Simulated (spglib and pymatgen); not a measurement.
**TiZn₂O₄ in P4₁22**

```cif
data_O16Ti4Zn8
_chemical_formula_sum 'Ti4 Zn8 O16'
_space_group_name_H-M_alt 'P4122'
_space_group_IT_number 91
_space_group_name_Hall 'P 4w 2c'
_cell_length_a 6.07598
_cell_length_b 6.07598
_cell_length_c 8.51564
_cell_angle_alpha 90.000
_cell_angle_beta 90.000
_cell_angle_gamma 90.000
loop_
_atom_site_label
_atom_site_type_symbol
_atom_site_symmetry_multiplicity
_atom_site_Wyckoff_symbol
_atom_site_fract_x
_atom_site_fract_y
_atom_site_fract_z
_atom_site_occupancy
Ti1 Ti 4 b 0.50000 0.76072 0.50000 1
Zn1 Zn 4 c 0.25276 0.25276 0.37500 1
Zn2 Zn 4 a 0.00000 0.24489 0.00000 1
O1 O 8 d 0.26572 0.02614 0.00067 1
O2 O 8 d 0.51422 0.26633 0.23197 1
```

### Question
How many optical modes are there at Γ, of which symmetry, and which show in IR and Raman spectra?

### Answer
Point group 422, 28 atoms in the primitive cell, 84 modes. Γ = 9A1 + 12A2 + 10B1 + 11B2 + 21E. Acoustic: A2 + E. IR active: 11A2 + 20E. Raman active: 9A1 + 10B1 + 11B2 + 20E. Silent: none. (Labels as in phonopy's character tables, standard setting.)

The structure is the DFT-relaxed one (GGA, GGA+U or r2SCAN) of Materials Project entry mp-542737. (spglib and pymatgen; tolerance 0.01 Å.)
